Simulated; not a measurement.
# Habitual settings against a tight run: Zr₃Si₂Cu₄ (P1, 9 atoms in the cell)

Self-consistent single point.

```
Zr3(Cu2Si)2
1.0
    6.33600     0.00000     0.00000
   -3.16800     5.48714     0.00000
    0.00000     0.00000     3.98803
Zr Si Cu
3 2 4
Direct
  0.00415   0.59619   0.49077
  0.58703   0.00949   0.50386
  0.41258   0.41111   0.49442
  0.65672   0.32522   0.00854
  0.32568   0.65190   0.99483
  0.01417   0.00803   0.49808
  0.25816   0.00906   0.00465
  0.74286   0.74485   0.99429
  0.99864   0.24413   0.01057
```

Computed with PBEsol, PAW files made with PBE (plane waves).

Base settings: basis.ecutwfc = 30.9 Ry; kpoints.mp_grid.grid = 4 4 6; hamiltonian.xc = pbesol; hamiltonian.pseudopotentials = {kind: paw} (the program's default PAW files); scf.occupations.method = cold; scf.occupations.width = 0.0073 Ry.

Tight run (finer mesh or higher cutoff; not a proven limit): basis.ecutwfc: 30.9 Ry → 43.4 Ry; kpoints.mp_grid.grid: 4 4 6 → 6 6 9; scf.convergence.dr2_threshold: default (1e-07 eV) → 1e-09 eV. It gave Fermi level (on the code's own zero) 14.66 eV; pressure -2.36 GPa; largest force (vector length) 1.172 eV/Å.

Quick runs, as changes from the base:
- A: the base itself
- B: basis.ecutwfc: 30.9 Ry → 15.4 Ry; kpoints.mp_grid.grid: 4 4 6 → 4 4 4; hamiltonian.xc: pbesol → lda; scf.occupations.method: cold → gaussian; scf.occupations.width: 0.0073 Ry → 0.0367 Ry [LDA (PW92)]
- C: basis.ecutwfc: 30.9 Ry → 21.7 Ry; kpoints.mp_grid.grid: 4 4 6 → 4 4 4; scf.occupations.method: cold → fermi_dirac; scf.occupations.width: 0.0073 Ry → 0.0147 Ry; scf.convergence.dr2_threshold: default (1e-07 eV) → 0.001 eV
- D: basis.ecutwfc: 30.9 Ry → 18.4 Ry; kpoints.mp_grid.grid: 4 4 6 → 6 6 6; scf.occupations.method: cold → fermi_dirac; scf.occupations.width: 0.0073 Ry → 0.01 Ry; scf.convergence.dr2_threshold: default (1e-07 eV) → 0.001 eV
- E: basis.ecutwfc: 30.9 Ry → 18.4 Ry; kpoints.mp_grid.grid: 4 4 6 → 3 3 3

Energies are extrapolated to zero smearing width, which holds to low order in the width alone.

Dashes: energy of B, another energy zero; time of B, C, E, under 30 s.

† marks runs with another functional, U, potentials or spin treatment: their distance from the tight run is not a convergence error alone.

The count of work is k-points × plane waves × bands × iterations; it is no time. Core times come from one kind of shared machine and are given to one figure; runs under 30 s give none.

Pressures in the table are the program's without its Pulay estimate, at a fixed set of plane waves; the tight run's value above holds the estimate.

The starting cell comes from a database of computed structures (which also holds hypothetical and non-ambient phases and stackings), without a prior relaxation at this level. Its atoms were displaced at random from the sites of space group no. 189. Spin polarisation is off. In the base run, forces exceed 1 eV/Å.

| run | energy less tight (meV/atom) | pressure less tight (GPa) | largest miss in a force vector (eV/Å) | count of work / tight | core time / tight (rough) |
|---|---|---|---|---|---|
| A | 1.6 | -0.03 | 0.022 | 0.15 | 0.2 |
| B† | – | -175.03 | 0.617 | 0.031 | – |
| C | 107.4 | -9.22 | 0.026 | 0.041 | – |
| D | 708.0 | -46.79 | 0.136 | 0.095 | 0.2 |
| E | 689.1 | -46.60 | 0.162 | 0.016 | – |

Among the runs at the tight run's level, the energy misses run from 1.6 to 708.0 meV/atom.

Left out of this page: 1 run of the series outside the window shown, repeating another row's setting, or not comparable.

Keys are those of the program.
